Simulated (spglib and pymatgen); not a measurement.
Space group Fd-3m, origin choice 1 (No. 227); a = b = c = 8.455 Å, α = β = γ = 90.00°

| atom | site | symmetry | x | y | z |
|---|---|---|---|---|---|
| Er | 8a | -43m | 0.0000 | 0.0000 | 0.0000 |
| Mg | 16d | .-3m | 0.6250 | 0.6250 | 0.6250 |

Task: List all atoms of the conventional cell.

Result: 24 atoms, in fractional coordinates:

| atom | x | y | z |
|---|---|---|---|
| Er | 0.0000 | 0.0000 | 0.0000 |
| Er | 0.0000 | 0.5000 | 0.5000 |
| Er | 0.2500 | 0.2500 | 0.2500 |
| Er | 0.2500 | 0.7500 | 0.7500 |
| Er | 0.5000 | 0.0000 | 0.5000 |
| Er | 0.5000 | 0.5000 | 0.0000 |
| Er | 0.7500 | 0.2500 | 0.7500 |
| Er | 0.7500 | 0.7500 | 0.2500 |
| Mg | 0.1250 | 0.1250 | 0.6250 |
| Mg | 0.1250 | 0.3750 | 0.8750 |
| Mg | 0.1250 | 0.6250 | 0.1250 |
| Mg | 0.1250 | 0.8750 | 0.3750 |
| Mg | 0.3750 | 0.1250 | 0.8750 |
| Mg | 0.3750 | 0.3750 | 0.6250 |
| Mg | 0.3750 | 0.6250 | 0.3750 |
| Mg | 0.3750 | 0.8750 | 0.1250 |
| Mg | 0.6250 | 0.1250 | 0.1250 |
| Mg | 0.6250 | 0.3750 | 0.3750 |
| Mg | 0.6250 | 0.6250 | 0.6250 |
| Mg | 0.6250 | 0.8750 | 0.8750 |
| Mg | 0.8750 | 0.1250 | 0.3750 |
| Mg | 0.8750 | 0.3750 | 0.1250 |
| Mg | 0.8750 | 0.6250 | 0.8750 |
| Mg | 0.8750 | 0.8750 | 0.6250 |

The structure is the DFT-relaxed one (GGA, GGA+U or r2SCAN) of Materials Project entry mp-1184269. By spglib and pymatgen, symprec 0.01 Å.
